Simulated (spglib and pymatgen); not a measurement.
```
CELL_PARAMETERS angstrom
      6.46366     0.00000     0.00000
      0.00000     5.86557     0.00000
     -2.77574     0.00000     6.57136
ATOMIC_POSITIONS crystal
  K  0.07100 0.25000 0.20352
  K  0.92900 0.75000 0.79648
  Y  0.38823 0.25000 0.81920
  Y  0.61177 0.75000 0.18080
  Be 0.76772 0.25000 0.53591
  Be 0.23228 0.75000 0.46409
  F  0.76799 0.46480 0.40545
  F  0.23201 0.53520 0.59455
  F  0.23201 0.96480 0.59455
  F  0.76799 0.03520 0.40545
  F  0.55895 0.25000 0.59144
  F  0.44105 0.75000 0.40856
  F  0.67969 0.49885 0.96563
  F  0.32031 0.50115 0.03437
  F  0.32031 0.99885 0.03437
  F  0.67969 0.00115 0.96563
  F  0.98642 0.25000 0.73619
  F  0.01358 0.75000 0.26381
```

Question: Convert this structure to an XYZ file.

Answer: 
```xyz
18
Lattice="6.4637 0.0000 0.0000 0.0000 5.8656 0.0000 -2.7757 0.0000 6.5714" Properties=species:S:1:pos:R:3 pbc="T T T"
K     -0.1060     1.4664     1.3374
K      3.7939     4.3992     5.2340
Y      0.2355     1.4664     5.3833
Y      3.4524     4.3992     1.1881
Be     3.4747     1.4664     3.5217
Be     0.2132     4.3992     3.0497
F      3.8386     2.7263     2.6644
F     -0.1507     3.1393     3.9070
F     -0.1507     5.6591     3.9070
F      3.8386     0.2065     2.6644
F      1.9712     1.4664     3.8866
F      1.7167     4.3992     2.6848
F      1.7129     2.9260     6.3455
F      1.9750     2.9395     0.2259
F      1.9750     5.8588     0.2259
F      1.7129     0.0067     6.3455
F      4.3324     1.4664     4.8378
F     -0.6445     4.3992     1.7336
```

Coordinates from mp-1211247 of the Materials Project (computed, not measured). (spglib and pymatgen; tolerance 0.01 Å.)
